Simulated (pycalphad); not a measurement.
**Effect of Sn content in Al-Sn-Zn**

CALPHAD calculation (pycalphad, COST 507 light-alloy database (1999)), 1 atm. The data set is of 1999 and partly superseded. Phase fractions are per mole of atoms.

```
alloy                       liquidus (K)  first solid  solidus (K)           phases at 550 K
--------------------------  ------------  -----------  -----------  ------------------------
Al-4.6Sn-0.8833Zn (wt.%)             925       FCC_A1          500  FCC_A1 0.99, LIQUID 0.01
Al-12.85Sn-0.8249Zn (wt.%)           913       FCC_A1          500  FCC_A1 0.97, LIQUID 0.03
Al-16.59Sn-0.7984Zn (wt.%)           [?]       FCC_A1          500                       [?]
Al-29.42Sn-0.7077Zn (wt.%)           891       FCC_A1          499  FCC_A1 0.91, LIQUID 0.09
```

### Question
Complete the blanks.

### Answer

- Al-16.59Sn-0.7984Zn (wt.%), liquidus (K): 908
- Al-16.59Sn-0.7984Zn (wt.%), phases at 550 K: FCC_A1 0.95, LIQUID 0.05

FCC_A1 is fcc.
